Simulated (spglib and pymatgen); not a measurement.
```cif
data_H4As4Hg4O20Zn4
_chemical_formula_sum 'Zn4 Hg4 H4 As4 O20'
_space_group_name_H-M_alt 'Pnma'
_space_group_IT_number 62
_space_group_name_Hall '-P 2ac 2n'
_cell_length_a 7.76168
_cell_length_b 6.42727
_cell_length_c 8.83816
_cell_angle_alpha 90.000
_cell_angle_beta 90.000
_cell_angle_gamma 90.000
loop_
_space_group_symop_operation_xyz
  'x, y, z'
  '-x, -y, -z'
  '-x+1/2, -y, z+1/2'
  'x+1/2, y, -z+1/2'
  'x+1/2, -y+1/2, -z+1/2'
  '-x+1/2, y+1/2, z+1/2'
  '-x, y+1/2, -z'
  'x, -y+1/2, z'
loop_
_atom_site_label
_atom_site_type_symbol
_atom_site_symmetry_multiplicity
_atom_site_Wyckoff_symbol
_atom_site_fract_x
_atom_site_fract_y
_atom_site_fract_z
_atom_site_occupancy
Zn1 Zn 4 a 0.00000 0.00000 0.00000 1
Hg1 Hg 4 c 0.11320 0.75000 0.32490 1
H1 H 4 c 0.24060 0.25000 0.54280 1
As1 As 4 c 0.36060 0.25000 0.17820 1
O1 O 4 c 0.13910 0.75000 0.08050 1
O2 O 4 c 0.17410 0.25000 0.06850 1
O3 O 8 d 0.37370 0.02570 0.28470 1
O4 O 4 c 0.02190 0.25000 0.46070 1
```

Q: Do the factor-group analysis of the Γ-point phonons.

A: Point group mmm, 36 atoms in the primitive cell, 108 modes. Γ = 15Ag + 9B1g + 15B2g + 9B3g + 12Au + 18B1u + 12B2u + 18B3u. Acoustic: B1u + B2u + B3u. IR active: 17B1u + 11B2u + 17B3u. Raman active: 15Ag + 9B1g + 15B2g + 9B3g. Silent: 12Au. (Labels as in phonopy's character tables, standard setting.)

The structure is the DFT-relaxed one (GGA, GGA+U or r2SCAN) of Materials Project entry mp-24216. By spglib and pymatgen, symprec 0.01 Å.
